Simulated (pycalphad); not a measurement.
Phase fractions of Al-1.29Cu-1.89Mg (at.%)

Source of the numbers: pycalphad with the COST 507 light-alloy database (1999); pressure 1 atm. The database dates from 1999; later assessments differ in places, in temperatures and in the compounds included. Phase fractions are per mole of atoms. Kinetics are ignored, which matters at the lower temperatures.

```
T (K)  LIQUID  FCC_A1  ALCU_THETA  SPHASE    TAU
-----  ------  ------  ----------  ------  -----
940     1.000       -           -       -      -
900     0.360   0.640           -       -      -
860     0.064   0.936           -       -      -
820         -   1.000           -       -      -
740         -   1.000           -       -      -
700         -   0.992       0.006   0.003      -
660         -   0.975       0.002   0.023      -
620         -   0.963           -   0.037      -
580         -   0.956           -   0.044      -
540         -   0.952           -   0.048      -
500         -   0.950           -   0.050      -
460         -   0.949           -   0.051      -
420         -   0.948           -   0.052      -
380         -   0.943           -   0.047  0.009
```

Database names, with the compositions (at.%) that they take in these runs: ALCU_THETA: Al 67 Cu 33; SPHASE: Al 50 Cu 25 Mg 25; TAU: Al 49 Mg 39 Cu 11. FCC_A1 is fcc.
